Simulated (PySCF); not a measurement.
Gas-phase reaction: C₃H₈ + C₃H₄ (allene) → 3 C₂H₄

Energies from PySCF, thermal terms from the rigid-rotor harmonic-oscillator model, ideal gas at 1 bar. Table values come from the NASA 1993 polynomials. † marks an energy on the PBE0/def2-TZVP geometry and frequencies. All species are closed-shell singlets. B3LYP is the form with VWN-RPA correlation.

B3LYP/def2-TZVP† gives ΔH°(298 K) = 67.5 kJ.

### Question
What does HF/def2-TZVP† give, and where does the table lie?

### Answer
HF/def2-TZVP†: 45.1 kJ. Table: 71.3 kJ.
